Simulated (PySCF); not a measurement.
C3H10N2Si, SMILES NC/C=N/C[SiH3].

Geometry: B3LYP-D3(BJ)/def2-SVP. The structure was generated by enumeration; whether it is a known compound was not checked. One conformer was computed; it need not be the lowest.

Level of theory: TDA-PBE/def2-SVPD (PySCF 2.14.0).

Vertical excitations. Gas-phase values at a fixed geometry.

**Question.** List the lowest excited states. (The exact figures need the calculation; the answer reports its results.)

**Answer.** 
```csv
state,energy (eV),λ (nm),f,main pairs
S1,4.40,282,0.019,HOMO→LUMO 98 %
S2,4.80,258,0.002,HOMO−1→LUMO 98 %
S3,5.63,220,0.002,HOMO→LUMO+1 100 %
S4,5.85,212,0.009,HOMO−1→LUMO+1 99 %
S5,6.05,205,0.017,HOMO→LUMO+2 94 %
S6,6.13,202,0.001,HOMO→LUMO+3 94 %
T1,4.05,306,0,HOMO−1→LUMO 91 %
T2,4.21,295,0,HOMO→LUMO 87 %
```
Triplets are in the Tamm–Dancoff approximation.
